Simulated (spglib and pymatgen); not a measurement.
**TlV2AgO6 in C2/c**

Space group C2/c (No. 15); a = 11.0307 Å, b = 10.4711 Å, c = 5.9891 Å, α = 90.00°, β = 105.01°, γ = 90.00°

| atom | site | symmetry | x | y | z |
|---|---|---|---|---|---|
| V | 8f | 1 | 0.2145 | 0.4183 | 0.2825 |
| Tl | 4e | 2 | 0.0000 | 0.7153 | 0.2500 |
| Ag | 4e | 2 | 0.0000 | 0.1039 | 0.2500 |
| O | 8f | 1 | 0.1592 | 0.5103 | 0.0166 |
| O | 8f | 1 | 0.1582 | 0.2696 | 0.2270 |
| O | 8f | 1 | 0.1256 | 0.0812 | 0.6440 |

**Question.** Expand the sites to the full conventional cell.

**Answer.** 40 atoms, in fractional coordinates:

| atom | x | y | z |
|---|---|---|---|
| V | 0.2145 | 0.4183 | 0.2825 |
| V | 0.2145 | 0.5817 | 0.7825 |
| V | 0.2855 | 0.0817 | 0.7175 |
| V | 0.2855 | 0.9183 | 0.2175 |
| V | 0.7145 | 0.0817 | 0.7825 |
| V | 0.7145 | 0.9183 | 0.2825 |
| V | 0.7855 | 0.4183 | 0.2175 |
| V | 0.7855 | 0.5817 | 0.7175 |
| Tl | 0.0000 | 0.2847 | 0.7500 |
| Tl | 0.0000 | 0.7153 | 0.2500 |
| Tl | 0.5000 | 0.2153 | 0.2500 |
| Tl | 0.5000 | 0.7847 | 0.7500 |
| Ag | 0.0000 | 0.1039 | 0.2500 |
| Ag | 0.0000 | 0.8961 | 0.7500 |
| Ag | 0.5000 | 0.3961 | 0.7500 |
| Ag | 0.5000 | 0.6039 | 0.2500 |
| O | 0.1592 | 0.4897 | 0.5166 |
| O | 0.1592 | 0.5103 | 0.0166 |
| O | 0.3408 | 0.0103 | 0.4834 |
| O | 0.3408 | 0.9897 | 0.9834 |
| O | 0.6592 | 0.0103 | 0.0166 |
| O | 0.6592 | 0.9897 | 0.5166 |
| O | 0.8408 | 0.4897 | 0.9834 |
| O | 0.8408 | 0.5103 | 0.4834 |
| O | 0.1582 | 0.2696 | 0.2270 |
| O | 0.1582 | 0.7304 | 0.7270 |
| O | 0.3418 | 0.2304 | 0.7730 |
| O | 0.3418 | 0.7696 | 0.2730 |
| O | 0.6582 | 0.2304 | 0.7270 |
| O | 0.6582 | 0.7696 | 0.2270 |
| O | 0.8418 | 0.2696 | 0.2730 |
| O | 0.8418 | 0.7304 | 0.7730 |
| O | 0.1256 | 0.0812 | 0.6440 |
| O | 0.1256 | 0.9188 | 0.1440 |
| O | 0.3744 | 0.4188 | 0.3560 |
| O | 0.3744 | 0.5812 | 0.8560 |
| O | 0.6256 | 0.4188 | 0.1440 |
| O | 0.6256 | 0.5812 | 0.6440 |
| O | 0.8744 | 0.0812 | 0.8560 |
| O | 0.8744 | 0.9188 | 0.3560 |

Coordinates from mp-18853 of the Materials Project (computed, not measured). Analysis: spglib and pymatgen, 0.01 Å.
